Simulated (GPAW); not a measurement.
A series of runs on BN (P6_3/mmc, 8 atoms in the cell)

```xyz
8
Lattice="2.3656 0.0000 0.0000 -1.1828 2.0487 0.0000 0.0000 0.0000 10.2168" Properties=species:S:1:pos:R:3 pbc="T T T"
B      0.0000     1.3658     1.7471
B      1.1828     0.6829     6.8555
B      1.1828     0.6829     8.4697
B      0.0000     1.3658     3.3613
N      0.0000     1.3658     6.1464
N      1.1828     0.6829     1.0380
N      1.1828     0.6829     4.0704
N      0.0000     1.3658     9.1788
```

Base run A: PBE, GPAW PAW datasets PBE (gpaw-data 1.0.1) run with GPAW 25.7.0, self-consistent single point.

Its settings: mode = pw; ecut = 950 eV; xc = PBE; kpts = 11 11 3; mesh shift (steps) = 0 0 0; occupations.name = methfessel-paxton; occupations.width = 0.1 eV; occupations.order = 0; nbands = -16; symmetry.symmorphic = false; symmetry.tolerance = 0.0005; maxiter = 150.

The starting cell was generated: these elements placed on a structure prototype, without a prior relaxation; it need not be a known phase or ordering of this composition. Its lattice was rescaled by a random factor within 2.5 % of one. In the base run, forces exceed 1 eV/Å. The run gives no clean gap (levels at the Fermi energy touch, overlap or are partly filled at this smearing), which alone does not show that the compound is a metal.

ΔF is the free energy per atom less that of run A. 

```tsv
run	mixer.beta	ΔF (meV/atom)	largest force (eV/Å)	iterations
A	default	0.00	7.143	16
B	0.01	0.00	7.137	23
C	0.02	0.00	7.142	20
D	0.1	0.00	7.145	14
E	0.15	0.00	7.144	11
F	0.2	0.00	7.145	11
G	0.3	0.00	7.145	10
H	0.4	0.00	7.144	9
```

Runs B, C, D, E, F, G, H reached the same state as A (within 1 meV/atom). The fewest iterations to that state were 9 (H); the most were 23.
